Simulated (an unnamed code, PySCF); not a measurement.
System: AlCl$_{2}$ (charge +1, singlet). It need not be the lowest isomer of its formula. 
Geometry from a B3LYP-D3(BJ)/def2-TZVP (unnamed code) optimisation:
SMILES: [Cl][Al+][Cl]
```xyz
3

Al     0.0000     0.0000     0.0000
Cl     0.0000     0.0000     2.0033
Cl     0.0000     0.0000    -2.0033
```
Charge +1, spin multiplicity 1.

Total electronic energies in hartree. Correlated levels leave the core frozen unless marked. No spin-orbit coupling. No relativistic terms. CBS marks a two-point X^-3 extrapolation of the correlation energy; Hartree-Fock from the larger set.

```tsv
level	program	energy (Eh)
HF/cc-pVTZ	unnamed code	-1160.81257
HF-D3(BJ)/def2-TZVPD	PySCF + dftd3	-1160.82110
RI-HF/aug-cc-pV(Q+d)Z	unnamed code	-1160.82550
revPBE-D4/def2-TZVPD	unnamed code + dftd4	-1162.46333
BP86-D4/def2-TZVPD	PySCF + dftd4	-1162.78473
TPSS/def2-TZVPD	PySCF	-1162.73691
B3LYP/def2-TZVPD	unnamed code	-1162.72550
PBE0/6-31G*	unnamed code	-1162.16589
PBE0-D3(BJ)/def2-TZVPD	unnamed code + dftd3	-1162.26315
PBE0/def2-TZVPD	unnamed code	-1162.26061
PBE0/def2-QZVPP	unnamed code	-1162.29422
PW6B95-D4/def2-TZVPD	PySCF + dftd4	-1163.62041
PW6B95/def2-TZVPD	PySCF	-1163.61802
M06-2X/def2-TZVPD	PySCF	-1162.62778
CAM-B3LYP/def2-TZVPD	unnamed code	-1162.70684
wB97X/def2-TZVPD	unnamed code	-1162.66540
B2GP-PLYP-D4/def2-TZVPD	unnamed code + dftd4	-1162.17402
B2PLYP/def2-TZVPD	unnamed code	-1162.30573
MP2/cc-pV(Q+d)Z	unnamed code	-1161.28625
RI-MP2/aug-cc-pV(T+d)Z	unnamed code	-1161.24367
CCSD/STO-3G	unnamed code	-1148.14951
CCSD/CBS(cc-pV(T+d)Z,cc-pV(Q+d)Z)	unnamed code	-1161.3456
CCSD(T)/CBS(cc-pV(T+d)Z,cc-pV(Q+d)Z)	unnamed code	-1161.3715
```

Totals of different functionals don't rank their quality; only differences between species are comparable.
